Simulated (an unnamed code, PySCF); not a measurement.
This PySCF input computes a CCSD(T)/cc-pVDZ energy:

```python
from pyscf import gto, scf, mp, cc as ccmod

mol = gto.M(
    atom='''
    C     0.00796722    0.00263996   -0.47439277
    C    -0.01370842   -0.00454233    0.81624189
    H     0.90854605    0.29524671   -1.00896672
    H    -0.87409882   -0.28383251   -1.04212799
    ''',
    basis='cc-pvdz',
    charge=0,
    spin=0,
    verbose=4,
)

mf = scf.RHF(mol)
mf.conv_tol = 1e-10
mf.max_cycle = 100
mf.kernel()
mp2 = mp.MP2(mf, frozen=2).run()
cc = ccmod.CCSD(mf, frozen=2)
cc.max_cycle = 100
cc.kernel()
et = cc.ccsd_t()
print(f'E(CCSD(T)) = {cc.e_tot + et:.9f}')
```

Q: Write an input for the same energy in the unnamed code and say what it gives.

A: 
Input for the unnamed code:
```yaml
crystal:
  periodic: [false, false, false]
  atoms:
    - {symbol: C, position_ang: [0.00796722, 0.00263996, -0.47439277]}
    - {symbol: C, position_ang: [-0.01370842, -0.00454233, 0.81624189]}
    - {symbol: H, position_ang: [0.90854605, 0.29524671, -1.00896672]}
    - {symbol: H, position_ang: [-0.87409882, -0.28383251, -1.04212799]}
basis:
  gaussian:
    orbitals: cc-pVDZ
magnetization: {spin_polarized: false}
correlation: {method: ccsd_t, electrons: outside_noble_gas}
```
It gives -77.04322 Eh, and PySCF -77.04322 Eh, a difference of 0.00 mEh.
